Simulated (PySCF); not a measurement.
Gas-phase reaction: TiCl4 + NH3 → TiCl4.NH3

Method: PySCF energies (xtb for GFN2) plus ideal-gas RRHO corrections (1 bar). † marks an energy on the PBE0/def2-TZVP geometry and frequencies; other levels use their own. 6-31G* has spherical d functions here. All species are closed-shell singlets. B3LYP is the form with VWN-RPA correlation. Adducts (TiCl4.NH3) have no counterpoise correction, and HF, PBE, BLYP, B3LYP and PBE0 lack dispersion. TiCl4.NH3: computed as isolated molecules; such fragments, hydroxides, amides, oligomers or adducts are transient or little studied in the gas. The harmonic model lacks anharmonicity and excited electronic states, which grow with temperature; levels with a mode under 35 cm⁻¹ are left out. Soft modes under 120 cm⁻¹ make the harmonic entropy rough for TiCl4, TiCl4.NH3.

ΔH° and ΔS° at 298 K: B3LYP/6-31G* -79 kJ, -135 J/K; GFN2-xTB -123 kJ, -129 J/K; HF/6-31G* -85 kJ, -139 J/K; HF/def2-TZVP† -50 kJ, -134 J/K.

### Question
With the heat capacities included, give log10 K (1 bar) at 600, 800, 1200, 1600, 1800 K from B3LYP/6-31G*, GFN2-xTB, HF/6-31G*, HF/def2-TZVP†.

### Answer
| T (K) | B3LYP/6-31G* | GFN2-xTB | HF/6-31G* | HF/def2-TZVP† |
|---|---|---|---|---|
| 600 | -0.1 | 4.1 | 0.2 | -2.6 |
| 800 | -1.7 | 1.5 | -1.6 | -3.6 |
| 1200 | -3.3 | -0.9 | -3.3 | -4.5 |
| 1600 | -4.0 | -2.1 | -4.0 | -4.8 |
| 1800 | -4.2 | -2.4 | -4.3 | -5.0 |
